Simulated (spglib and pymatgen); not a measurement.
```cif
data_F4Pd2
_chemical_formula_sum 'Pd2 F4'
_space_group_name_H-M_alt 'P42/mnm'
_space_group_IT_number 136
_space_group_name_Hall '-P 4n 2n'
_cell_length_a 4.97598
_cell_length_b 4.97598
_cell_length_c 3.42817
_cell_angle_alpha 90.000
_cell_angle_beta 90.000
_cell_angle_gamma 90.000
loop_
_atom_site_label
_atom_site_type_symbol
_atom_site_symmetry_multiplicity
_atom_site_Wyckoff_symbol
_atom_site_fract_x
_atom_site_fract_y
_atom_site_fract_z
_atom_site_occupancy
Pd1 Pd 2 a 0.00000 0.00000 0.00000 1
F1 F 4 f 0.30748 0.30748 0.00000 1
```

Question: With the formal charges Pd +2, F -1, give the electrostatic site potentials and the Ewald energy per formula unit.

Answer: Ewald energy -31.82 eV per PdF2 (-3071 kJ/mol). Potentials: Pd (2a) -20.25 V, F (4f) 11.58 V (zero of potential: the cell average). This is the point-charge term alone, without repulsion, polarisation or covalency.

Structure: Materials Project mp-1058, relaxed with DFT. (spglib and pymatgen; tolerance 0.01 Å.)
